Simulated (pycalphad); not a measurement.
Computed with pycalphad from the COST 507 light-alloy database (1999), at 1 atm. These are 1990s assessments: newer ones move some temperatures and phases. Diffusion is slow at the low end, where real alloys seldom reach equilibrium.

**Question.** How does the equilibrium phase assembly of Al-3.27Ta (at.%) change on cooling from 1577 °C to 227 °C?

**Answer.** 
| T (°C) | phases above | phases below |
|---|---|---|
| 1357.0 | liquid | AL3M_D022 + liquid |
| 660.8 | AL3M_D022 + liquid | AL3M_D022 + fcc |
Changes were sought between steps of 75 K, so a narrower field can be missed.

Database names, with the compositions (at.%) that they take in these runs: AL3M_D022: Al 75 Ta 25.
